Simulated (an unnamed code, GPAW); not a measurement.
# STM contrast on Ta2CCl2 MXene bilayer, AA

Aim: Tersoff-Hamann images of Ta2CCl2 MXene bilayer, AA at several biases.

Calculated with GPAW 26.7.0 and the unnamed code; unnamed-code plane waves; layer without images along its normal, relaxation of atoms and in-plane cell, with D3(BJ) dispersion, in the first sound run; inputs show where later runs differ.

Most raw output is cut from this account.

## Step 1: The structure

The cell holds 10 atoms: 4 Cl, 4 Ta and 2 C. Its edges and angles: a = 3.226 Å, b = 3.226 Å, c = 29.158 Å, α = 90.0°, β = 90.0°, γ = 120.0°. Regions: layer 1: Ta2CCl2 MXene, 5 atoms (2 Cl, 2 Ta and 1 C); layer 2: Ta2CCl2 MXene, 5 atoms (2 Cl, 2 Ta and 1 C). Vacuum lies along c.

As a file:

```cif
data_structure
_symmetry_space_group_name_H-M 'P 1'
_symmetry_Int_Tables_number 1
_cell_length_a 3.2261
_cell_length_b 3.2261
_cell_length_c 29.1583
_cell_angle_alpha 90.000
_cell_angle_beta 90.000
_cell_angle_gamma 120.000
_cell_volume 262.81
loop_
_atom_site_label
_atom_site_type_symbol
_atom_site_fract_x
_atom_site_fract_y
_atom_site_fract_z
_atom_site_occupancy
Cl1 Cl 0.33333 0.66667 0.24007 1
Ta2 Ta 0.66667 0.33333 0.29980 1
C3 C 0.00000 0.00000 0.34346 1
Ta4 Ta 0.33333 0.66667 0.38711 1
Cl5 Cl 0.66667 0.33333 0.44684 1
Cl6 Cl 0.33333 0.66667 0.55316 1
Ta7 Ta 0.66667 0.33333 0.61289 1
C8 C 0.00000 0.00000 0.65654 1
Ta9 Ta 0.33333 0.66667 0.70020 1
Cl10 Cl 0.66667 0.33333 0.75993 1
```

## Step 2: Relaxing the atoms

Forces are removed first; all later runs use this geometry.

input.yaml reads:

```yaml
crystal:
  lattice:
    - [3.22608, 0.0, 0.0]
    - [-1.61304, 2.7938672346, 0.0]
    - [0.0, 0.0, 29.1582525155]
  atoms:
    - { symbol: Cl, position: [0.3333333333, 0.6666666667, 0.2400692564] }
    - { symbol: Ta, position: [0.6666666667, 0.3333333333, 0.2997997876] }
    - { symbol: C, position: [0.0, 0.0, 0.343455532] }
    - { symbol: Ta, position: [0.3333333333, 0.6666666667, 0.3871112763] }
    - { symbol: Cl, position: [0.6666666667, 0.3333333333, 0.4468418075] }
    - { symbol: Cl, position: [0.3333333333, 0.6666666667, 0.5531581925] }
    - { symbol: Ta, position: [0.6666666667, 0.3333333333, 0.6128887237] }
    - { symbol: C, position: [0.0, 0.0, 0.656544468] }
    - { symbol: Ta, position: [0.3333333333, 0.6666666667, 0.7002002124] }
    - { symbol: Cl, position: [0.6666666667, 0.3333333333, 0.7599307436] }
  periodic: [true, true, false]
kpoints:
  mp_grid: { grid: [12, 12, 1] }
hamiltonian:
  xc: pbe
  dispersion: d3bj
scf:
  occupations: { method: fermi_dirac, width: 0.05 }
relax:
  f_tol: 0.01
  max_steps: 90
  cell: {}
```

On the command line:

```
> dft run input.yaml --threads 4 --pin off --max-ram 8192MiB --backend cpu --events-out ev --progress --plain --runs-dir out
```

It took 80 s on 4 threads of Arm Neoverse V1, shared host; peak memory 1.3 GiB.

Step by step:

```
step  energy less that of the first step (eV)  largest force component (eV/Å)  volume (Å³)
   1                                   0.0000                          3.9802       487.76
   2                                  -1.5176                          1.1930       485.41
   3                                  -1.7094                          0.1224       511.33
   4                                  -1.7269                          0.2316       505.47
   5                                  -1.7311                          0.0482       505.86
   6                                  -1.7314                          0.0118       505.67
   7                                  -1.7314                          0.0046       505.60
  8*                                  -1.7358                          0.0049       505.60
   9                                  -1.7358                          0.0003       505.79
 10*                                  -1.7359                          0.0003       505.79
```

Relaxation steps marked * repeat the geometry before them on a plane-wave basis chosen anew for their cell, so energy and pressure can jump there.

The run keeps the 12 symmetry operations that it works with, so distortions that break them were not tested.

```
cell as run  before  after  change
      a (Å)   3.226  3.285  +1.8 %
      b (Å)   3.226  3.285  +1.8 %
```

The atoms that moved most (Å, along periodic axes as changes of fractional coordinates times the final cell, across vacuum about the mean position):

```
atom     dx     dy      dz  length
 Ta9  0.000  0.000  -0.381   0.381
 Ta2  0.000  0.000   0.381   0.381
 Cl1  0.000  0.000   0.309   0.309
Cl10  0.000  0.000  -0.309   0.309
  C3  0.000  0.000   0.180   0.180
  C8  0.000  0.000  -0.180   0.180
 Cl5  0.000  0.000   0.045   0.045
 Cl6  0.000  0.000  -0.045   0.045
```

This step gave:

| Property | Result |
| --- | --- |
| free energy | -44561.2900 eV |
| smearing term TS | 0.01763 eV |
| symmetry operations | 12 |

The relaxation lowered the energy of the cell by 1.74 eV.

## Step 3: The slab's potential

The work function is the vacuum plateau of the electrostatic potential less the Fermi level; a dipole layer lets the two faces have plateaus of their own.

This step: GPAW, PAW setups; slab in vacuum (GPAW 26.7.0).

The cell differs from the one that the last finished run ended in (c 54.117 → 28.539 Å).

run.py reads:

```python
import json
import numpy as np
from ase import Atoms
from ase.dft.stm import STM
from gpaw import GPAW, PW

slab = Atoms(
    ['Cl', 'Ta', 'C', 'Ta', 'Cl', 'Cl', 'Ta', 'C', 'Ta', 'Cl'],
    positions=[
        [0.00000, 1.89668, 7.00000],
        [1.64257, 0.94834, 8.81321],
        [0.00000, -0.00000, 9.88544],
        [0.00000, 1.89668, 10.95985],
        [1.64257, 0.94834, 12.76493],
        [0.00000, 1.89668, 15.77450],
        [1.64257, 0.94834, 17.57957],
        [-0.00000, 0.00000, 18.65398],
        [0.00000, 1.89668, 19.72622],
        [1.64257, 0.94834, 21.53942]],
    cell=[[3.28514, 0.0, 0.0], [-1.64257, 2.84502, -0.0], [0.0, -0.0, 28.5394]],
    pbc=[True, True, False])

slab.calc = GPAW(mode=PW(500), xc='PBE', kpts={'size': (12, 12, 1), 'gamma': True},
                 occupations={'name': 'fermi-dirac', 'width': 0.05}, nbands='160%',
                 convergence={'density': 1e-05}, maxiter=200,
                 poissonsolver={'dipolelayer': 'xy'},
                 symmetry={'tolerance': 1e-3}, txt='slab.txt')
result = {}
energy = slab.get_potential_energy()
fermi = slab.calc.get_fermi_level()
v = slab.calc.get_electrostatic_potential().mean((0, 1)) - fermi
n = slab.calc.get_pseudo_density().mean((0, 1))
L = slab.cell[2, 2]
z = np.arange(len(v)) * L / len(v)
low, high = slab.positions[:, 2].min(), slab.positions[:, 2].max()
below, above = np.interp([low - 4.8, high + 4.8], z, v)
slopes = [np.interp(x, z, np.gradient(v, z)) for x in (low - 4.8, high + 4.8)]
eps = np.array([[slab.calc.get_eigenvalues(k, s) for k in range(len(slab.calc.get_ibz_k_points()))]
                for s in range(slab.calc.get_number_of_spins())]) - fermi
top, bottom = eps[eps < 0].max(), eps[eps > 0].min()
dipole = slab.get_dipole_moment()[2]
print(f'energy {energy:.4f} eV, Fermi level {fermi:.4f} eV, dipole {dipole:.5f} e A')
print(f'potential 4.8 A off the faces, from the Fermi level: lower {below:.4f} eV, upper {above:.4f} eV')
print(f'slope of the potential there: lower {slopes[0]:.5f}, upper {slopes[1]:.5f} eV/A')
print(f'nearest levels on the mesh: {top:.4f} and {bottom:.4f} eV')
print('magnetic moment', round(slab.get_magnetic_moment(), 3))
result.update(energy=energy, fermi=fermi, dipole=dipole, below=below, above=above, slopes=slopes, edges=[top, bottom],
              z=z.tolist(), v=v.tolist(), n=n.tolist(), positions=slab.positions.tolist(),
              forces=slab.get_forces(apply_constraint=False).tolist(), moments=slab.get_magnetic_moments().tolist())

# Images need the states of the whole zone, up to time reversal
slab.calc = slab.calc.fixed_density(symmetry={'point_group': False}, txt='states.txt',
                                    convergence={'bands': 'CBM+1.3'})
stm = STM(slab)
result['stm'] = []
for bias in [-1.0, 1.0]:
    height = high + 3.0
    current = stm.get_averaged_current(bias, height)
    x, y, h = stm.scan(bias, current)
    i, f = divmod(height / L * stm.ldos.shape[2], 1)
    I = abs((1 - f) * stm.ldos[:, :, int(i)] + f * stm.ldos[:, :, int(i) + 1])
    print(f'bias {bias} V: mean current at 3.0 A {current:.4e}, corrugation {np.ptp(h):.4f} A')
    result['stm'].append(dict(bias=bias, current=current, h=(h - high).tolist(), I=I.tolist()))
json.dump(result, open('result.json', 'w'))
```

On the command line:

```
> OMP_NUM_THREADS=1 OPENBLAS_NUM_THREADS=1 python run.py
```

This step gave:

```yaml
dipole_along_the_normal: 7.76e-4 e·Å
levels_nearest_the_fermi_level_on_the_mesh: -0.002867, 0.007416 eV from the Fermi level
upper_work_function: 3.617 eV
lower_work_function: 3.632 eV
corrugation_minus_1: 0.1450 Å
corrugation_1: 0.1098 Å
```

The electrostatic potential energy of an electron (without an applied field's), less the Fermi level, planar mean oscillates, so the rows of the table below give means over windows of 1 Å about each position, cut where the curve ends. Its maxima inside the range that stand out by 2 % of the span (Å: eV): 7.8: -4.73, 9.5: -11.9, 10.3: -12.0, 12.0: -4.82, 14.3: 2.98, 16.6: -4.82, 18.3: -12.0, 19.0: -11.9, 20.7: -4.75. Its minima: 7.0: -18.9, 8.8: -22.4, 9.9: -14.2, 10.9: -22.5, 12.7: -19.1, 15.8: -19.1, 17.6: -22.5, 18.6: -14.2, 19.7: -22.4, 21.5: -19.0.

The electrostatic potential energy of an electron (without an applied field's), less the Fermi level, planar mean by z; means over each step:

```
z (Å)  electrostatic potential energy of an electron (without an applied field's), less the Fermi level, planar mean (eV)
    0                                                                                                                3.63
    1                                                                                                                3.63
    2                                                                                                                3.63
    3                                                                                                                3.63
    4                                                                                                                3.63
    5                                                                                                                3.54
    6                                                                                                                1.13
    7                                                                                                               -13.2
    8                                                                                                               -8.49
    9                                                                                                               -18.4
   10                                                                                                               -13.0
   11                                                                                                               -18.8
   12                                                                                                               -7.57
   13                                                                                                               -11.5
   14                                                                                                                2.24
   15                                                                                                               -1.56
   16                                                                                                               -12.7
   17                                                                                                               -11.9
   18                                                                                                               -16.6
   19                                                                                                               -14.2
   20                                                                                                               -16.9
   21                                                                                                               -9.14
   22                                                                                                               -7.47
   23                                                                                                                3.08
   24                                                                                                                3.60
   25                                                                                                                3.62
   26                                                                                                                3.62
   27                                                                                                                3.62
   28                                                                                                                3.62
```

The pseudo valence density, planar mean oscillates, so the rows of the table below give means over windows of 1 Å about each position, cut where the curve ends. Its maxima inside the range that stand out by 2 % of the span (Å: e/Å³): 7.2: 0.534, 8.8: 1.26, 11.0: 1.25, 12.6: 0.530, 16.0: 0.530, 17.5: 1.25, 19.8: 1.26, 21.3: 0.534. Its minima: 8.0: 0.330, 9.9: 0.631, 11.8: 0.331, 14.3: 0.0360, 16.7: 0.331, 18.6: 0.631, 20.5: 0.330.

Table of pseudo valence density, planar mean by z; means over each step:

z (Å), pseudo valence density, planar mean (e/Å³) and a bar:
```
        3       0.00 
        4       0.00 
        5       0.01 
        6       0.14 ####
        7       0.49 ###############
        8       0.47 ##############
        9       1.00 ##############################
       10       0.66 ####################
       11       0.99 ##############################
       12       0.43 #############
       13       0.44 #############
       14       0.08 ###
       15       0.24 #######
       16       0.48 ##############
       17       0.61 ##################
       18       0.91 ###########################
       19       0.74 ######################
       20       0.87 ##########################
       21       0.44 #############
       22       0.37 ###########
       23       0.04 #
       24       0.00 
       25       0.00
```

Tip height over the top atom over a1 and a2. Sample bias -1 V, constant current at the mean current 3.0 Å over the top atom.

Ten even steps from '_' (2.94 Å) to '@' (3.09 Å):
```
....::::::::------------::::::::....
..::::::::::::::::::::::::::::::....
::::::....................::::::::::
::::::......______......::::::------
--::::....________....::::----------
----::..__________..::----====++====
==--::..________..::--==++++****++++
==--::..______..::--==++**######**++
==--::........::--==**##%%%%%%%%##**
==--::......::--==**##%%@@@@@@%%##**
==--::....::--==++##%%@@@@@@@@%%##++
--::::..::::--++**%%@@@@@@@@@@%%**++
--::::::::--==++##%%@@@@@@@@%%##++==
::::::::::--==**##%%@@@@@@%%##**==--
::::::::----++**##%%%%%%%%##**++----
......::----==++**######**++==----::
......::----==++++****++++==----::..
......::::----==========----::::....
```
Columns: a1 from 0 to 0.944; rows upwards: a2 from 0 to 0.944.

Local density of states summed over the bias window over a1 and a2. Sample bias -1 V, constant height 3.0 Å over the top atom.

Values in units of 1e-5 arbitrary, 12 rows by 16 columns, each cell a mean:
```
1.4 1.4 1.5 1.5 1.5 1.5 1.5 1.5 1.5 1.5 1.5 1.5 1.5 1.5 1.4 1.4
1.5 1.5 1.5 1.4 1.4 1.4 1.4 1.4 1.4 1.4 1.4 1.5 1.5 1.5 1.5 1.5
1.5 1.5 1.5 1.4 1.4 1.4 1.4 1.4 1.4 1.4 1.5 1.5 1.5 1.5 1.5 1.5
1.5 1.5 1.4 1.4 1.4 1.4 1.4 1.4 1.4 1.5 1.5 1.5 1.6 1.6 1.6 1.6
1.6 1.5 1.5 1.4 1.4 1.4 1.4 1.4 1.5 1.5 1.6 1.7 1.7 1.7 1.7 1.6
1.6 1.5 1.5 1.4 1.4 1.4 1.4 1.5 1.6 1.6 1.7 1.7 1.8 1.8 1.7 1.7
1.6 1.5 1.5 1.4 1.4 1.5 1.5 1.6 1.7 1.8 1.8 1.8 1.8 1.8 1.7 1.7
1.5 1.5 1.5 1.4 1.5 1.5 1.6 1.7 1.8 1.8 1.9 1.9 1.8 1.8 1.7 1.6
1.5 1.5 1.5 1.5 1.5 1.6 1.6 1.7 1.8 1.8 1.9 1.8 1.8 1.7 1.6 1.6
1.5 1.5 1.5 1.5 1.5 1.6 1.7 1.7 1.8 1.8 1.8 1.8 1.7 1.6 1.6 1.5
1.4 1.4 1.5 1.5 1.5 1.6 1.6 1.7 1.7 1.7 1.7 1.6 1.6 1.5 1.5 1.5
1.4 1.4 1.5 1.5 1.5 1.5 1.6 1.6 1.6 1.6 1.6 1.6 1.5 1.5 1.5 1.4
```
Columns: a1 from 0 to 0.944; rows upwards: a2 from 0 to 0.944.

Tip height over the top atom over a1 and a2. Sample bias 1 V, constant current at the mean current 3.0 Å over the top atom.

Ten even steps from '0' (2.96 Å) to '9' (3.07 Å):
```
000112223322211000
001111122211111000
111111111111111111
111111000111111111
221110000111222332
321100000112334443
322100001223455554
432100012345667665
432111123467788776
421111124678898876
321111235789999875
321112346789998764
211112356899998653
111112457889887542
100113456788765431
000113456777654311
000112345665432110
000112334443321100
```
Columns: a1 from 0 to 0.944; rows upwards: a2 from 0 to 0.944.

Local density of states summed over the bias window over a1 and a2. Sample bias 1 V, constant height 3.0 Å over the top atom.

Ten even steps from '0' (7.80 × 1e-5 arbitrary) to '9' (9.65 × 1e-5 arbitrary):
```
000112223322211000
001111122211111000
111111111111111111
111111000111111111
221110000111222332
321100000112334443
322100001223455554
432100012345666665
432111123456788765
421111124578898875
321111235689999865
321112346789998764
211112356899998653
111112456889886542
100113456788765431
000113456676654311
000112345555432110
000112334443321100
```
Columns: a1 from 0 to 0.944; rows upwards: a2 from 0 to 0.944.

Force by atom:

```
atom  x (eV/Å)  y (eV/Å)  z (eV/Å)   size
 Cl1     0.000     0.000    -0.117  0.117
 Ta2     0.000     0.000    -0.164  0.164
  C3     0.000     0.000    -0.004  0.004
 Ta4     0.000     0.000     0.085  0.085
 Cl5     0.000     0.000     0.021  0.021
 Cl6     0.000     0.000    -0.021  0.021
 Ta7     0.000     0.000    -0.085  0.085
  C8     0.000     0.000     0.004  0.004
 Ta9     0.000     0.000     0.164  0.164
Cl10     0.000     0.000     0.117  0.117
```

The potential is flat to 6.6e-5 eV/Å where it is read, so the vacuum is wide enough. The geometry is the other program's minimum (found with a dispersion term); here the largest force on a free atom is 0.16 eV/Å.

(Part 1 of 2 ends here.)

[Logs are printed without paths, hosts, clocks, repeated set-up lines and the standing remarks that a program may print on its own settings, such as how far it seeks lower states.]

[Hosts, paths, dates, database ids (printed as entryN), source tags and the programs' standing remarks are cut or masked in the printed files.]
